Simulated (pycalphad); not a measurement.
An equivalent pycalphad script:

```python
from pycalphad import Database, equilibrium, calculate, variables as v
import numpy as np
db = Database('COST507.tdb')
comps = ['AL', 'SN', 'ZN', 'VA']
phases = ['BCT_A5', 'FCC_A1', 'HCP_ZN', 'LIQUID']
eq = equilibrium(db, comps, phases, {v.X('SN'): 0.1283, v.X('ZN'): 0.0047, v.T: np.arange(1100, 349, -25), v.P: 101325, v.N: 1}, output=['HM', 'SM'])
```

Source of the numbers: pycalphad with the COST 507 light-alloy database (1999); pressure 1 atm. The data set is of 1999 and partly superseded. Phase fractions are per mole of atoms.

Results at three of the temperatures:

```
T = 875.00 K, P = 101325 Pa, N = 1 mol of atoms
G = -38528 J/mol, H = 27065 J/mol, S = 74.96 J/(mol K)  (SER reference)
chemical potentials (J/mol): Al -34430, Sn -64637, Zn -81709
phase             fraction      x(Al)      x(Sn)      x(Zn)
LIQUID              0.8413     0.8426     0.1521     0.0053
FCC_A1              0.1587     0.9965     0.0020     0.0015
```

```
T = 700.00 K, P = 101325 Pa, N = 1 mol of atoms
G = -27609 J/mol, H = 12430 J/mol, S = 57.20 J/(mol K)  (SER reference)
chemical potentials (J/mol): Al -24896, Sn -44933, Zn -55115
phase             fraction      x(Al)      x(Sn)      x(Zn)
FCC_A1              0.8483     0.9958   0.000677     0.0036
LIQUID              0.1517     0.1467     0.8422     0.0111
```

```
T = 625.00 K, P = 101325 Pa, N = 1 mol of atoms
G = -23457 J/mol, H = 9992 J/mol, S = 53.52 J/(mol K)  (SER reference)
chemical potentials (J/mol): Al -21189, Sn -37936, Zn -46523
phase             fraction      x(Al)      x(Sn)      x(Zn)
FCC_A1              0.8600     0.9960   0.000291     0.0037
LIQUID              0.1400     0.0746     0.9144     0.0110
```

Changes of the phase set, refined by bisection:

| T (°C) | phases above | phases below |
|---|---|---|
| 606.6 | liquid | fcc + liquid |
| 226.4 | fcc + liquid | bct (Sn) + fcc + liquid |
| 225.4 | bct (Sn) + fcc + liquid | bct (Sn) + fcc |

FCC_A1 is fcc.
